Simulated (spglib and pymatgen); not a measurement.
## NaCaVO$_{4}$: a form to analyse

An unreduced description of a crystal follows.

```
CELL_PARAMETERS angstrom
      3.97366    -1.94748     5.68573
     -8.51502     2.12175    -2.45215
     -3.41644    -6.55551     9.27220
ATOMIC_POSITIONS crystal
  Ca 0.02352 0.47610 0.61992
  Ca 0.52352 0.47610 0.61992
  Na 0.95213 0.47610 0.94131
  Na 0.09491 0.47610 0.29853
  O  0.01509 0.99534 0.39759
  O  0.72177 0.47610 0.86508
  O  0.58967 0.99534 0.32301
  O  0.33495 0.47610 0.86508
  O  0.71209 0.47610 0.37476
  O  0.32527 0.47610 0.37476
  O  0.03195 0.95686 0.84225
  O  0.45737 0.95686 0.91683
  V  0.62552 0.47610 0.26792
  V  0.42152 0.47610 0.97192
```

Question: Reduce this cell to its standard setting and name the space group.

Answer: Orthorhombic, point group mmm, Pearson symbol oS28; the primitive cell holds 14 atoms. Sites, in one of the equivalent choices of origin:

Space group Cmcm (No. 63); a = 5.9775 Å, b = 9.4186 Å, c = 7.2049 Å, α = β = γ = 90.00°

```csv
atom,site,symmetry,x,y,z
Na,4c,m2m,0.0000,0.1786,0.2500
Ca,4b,2/m..,0.0000,0.5000,0.0000
V,4c,m2m,0.0000,0.1480,0.7500
O,8f,m..,0.0000,0.7452,0.0566
O,8g,..m,0.2596,0.4627,0.2500
```

Structure: Materials Project mp-19302, relaxed with DFT. By spglib and pymatgen, symprec 0.01 Å.
